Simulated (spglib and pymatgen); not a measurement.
Simulated powder pattern, Fe Kα, λ = 1.93735 Å (kinematic, ideal powder, no thermal factors, no anomalous dispersion; the 14 strongest lines at most, above 1 %, up to 2θ = 90°):

```tsv
2θ (°)	I/Imax (%)
16.27	52
22.75	86
23.43	52
27.22	100
32.88	73
36.45	74
40.77	45
41.18	54
56.15	23
60.44	20
64.68	23
64.98	19
70.83	19
84.38	15
```

Question: Which structure gives this pattern?
A. BaSe2O5, P2₁/c (No. 14), a = 4.5803 Å, b = 11.7586 Å, c = 9.8005 Å, α = γ = 90.00°, β = 92.35°
B. LiHoSe2, I4₁/amd, origin choice 1 (No. 141), a = b = 5.6410 Å, c = 11.4986 Å, α = β = γ = 90.00°
C. Ho2(SeO4)3, R-3c, hexagonal axes (No. 167), a = b = 9.5425 Å, c = 24.4343 Å, α = β = 90.00°, γ = 120.00°
D. EuSeO4, Cmcm (No. 63), a = 5.9065 Å, b = 9.0316 Å, c = 7.9961 Å, α = β = γ = 90.00°

Answer: C, Ho2(SeO4)3, R-3c, hexagonal axes (No. 167), a = b = 9.5425 Å, c = 24.4343 Å, α = β = 90.00°, γ = 120.00°

Other candidates: EuSeO4, DFT-relaxed, Materials Project mp-756216; BaSe2O5, DFT-relaxed, Materials Project mp-28536; LiHoSe2, DFT-relaxed, Materials Project mp-33322.

Coordinates from mp-771136 of the Materials Project (computed, not measured). By spglib and pymatgen, symprec 0.01 Å.
